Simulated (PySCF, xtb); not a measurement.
Protons, H atoms and electrons added to or taken from [AlH3]. Gas-phase values, no solvent. Strings in code marks are SMILES.

Quantity: bond dissociation enthalpy (X–H) at 298 K, in kcal/mol. Thermal and zero-point terms are GFN2-xTB rigid-rotor harmonic values (xtb).

Level: PBE-D3(BJ)/def2-TZVP // CAM-B3LYP-D3(BJ)/def2-TZVP (PySCF).

```csv
species,E (Ha),H(298 K) − E (Ha)
`[AlH3]`,-244.05140,0.02127
`[AlH2]`,-243.42036,0.01252
H atom,-0.49964,0.00236
```

Question: Work out the bond dissociation enthalpy (X–H) at 298 K.

Answer: H = E + (H − E) for each species, with 5/2 RT for the lone particle. The enthalpy of the separated products less that of the bound species is 0.12501 Ha, or 78.4 kcal/mol.
